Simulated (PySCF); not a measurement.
Gas-phase reaction: 3 Cd(CH3)2 + C3H6 (cyclic) ⇌ 3 Cd + 3 C3H8

Method: PySCF energies plus ideal-gas RRHO corrections (1 bar). † marks an energy on the PBE0/def2-TZVP geometry and frequencies. MP2 freezes the core. All species are closed-shell singlets. Cd: scalar-relativistic def2 core potential, no spin-orbit coupling. MP2 isn't extrapolated to the basis-set limit.

LDA/def2-TZVP† gives ΔH°(298 K) = -283 kJ.

Problem. What do MP2/def2-TZVPP†, PBE0/def2-QZVP†, ωB97M-V/def2-TZVP† give?

Solution. MP2/def2-TZVPP†: -326 kJ; PBE0/def2-QZVP†: -334 kJ; ωB97M-V/def2-TZVP†: -322 kJ. For scale, ΔH°(298 K) is -283 kJ at this level, -322 kJ at ωB97M-V/def2-TZVP†, and runs from -501 to -283 kJ over the 17 levels computed.
